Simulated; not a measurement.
Input for the program: U-wB97M-V/def2-TZVPP on CuGe, 2S+1 = 2, a spin state set in the input, which need not be the lowest, a point of a bond scan (R = 2.322 Å).

Input for the program:
```yaml
crystal:
  periodic: [false, false, false]
  atoms:
    - {symbol: Cu, position_ang: [0.00000000, 0.00000000, 0.00000000]}
    - {symbol: Ge, position_ang: [0.00000000, 0.00000000, 2.32170300]}
basis:
  gaussian:
    orbitals: def2-TZVPP
    pivot_positions_ang: [[0.00000000, 0.00000000, 0.00000000], [0.00000000, 0.00000000, 2.32170300]]
hamiltonian:
  xc: {name: wB97M-V}
magnetization: {spin_polarized: true, initial_magnetization: 1}
output: {forces: true, orbitals: {seedname: ./end}}
```

Output:

```
WARN dft: RAYON_NUM_THREADS=1 ignored (pool sized by the plan → 1); use --threads N
Functional definition: wB97M-V
integrals: 0.07 GiB planned
848 factors; integrals over basis functions are off by at most 3.7e-4 eV
integrals: 0.13 GiB planned
147 factors; integrals over basis functions are off by at most 5.5e-5 eV
mean field: 1.02 GiB planned
mean field evaluation 1: about -101146.8683 eV, gradient 4.7e1 eV
mean field evaluation 2: about -100955.1935 eV, gradient 3.0e2 eV
mean field evaluation 4: about -101151.9744 eV, gradient 7.1e0 eV
mean field evaluation 8: about -101152.1209 eV, gradient 4.1e-1 eV
mean field evaluation 16: about -101152.1231 eV, gradient 1.0e-3 eV
mean field evaluation 32: about -101151.5712 eV, gradient 2.9e0 eV
mean field -101152.12313742 eV, -3717.2719619287 hartree, gradient 1.7e-5 eV, S^2 0.754595; 1 other end points of the search recorded, 0 dependent functions left out
the calculation of the forces begins
reference -101152.12317512 eV, -3717.2719633139 hartree; 31, 30 occupied and 81, 82 virtual orbitals, 848 factors
Total energy: -101152.12317512 eV, -3717.2719633139 hartree
Atom 0 at     0.000000     0.000000     0.000000 Å, force    -0.000000    -0.000000     0.071682 eV/Å
Atom 1 at     0.000000     0.000000     2.321703 Å, force    -0.000000    -0.000000    -0.071682 eV/Å
Dipole moment:     0.000000    -0.000000    -0.335618 e Å
```

The run converged.

Cost: around 15 core-seconds (rough).
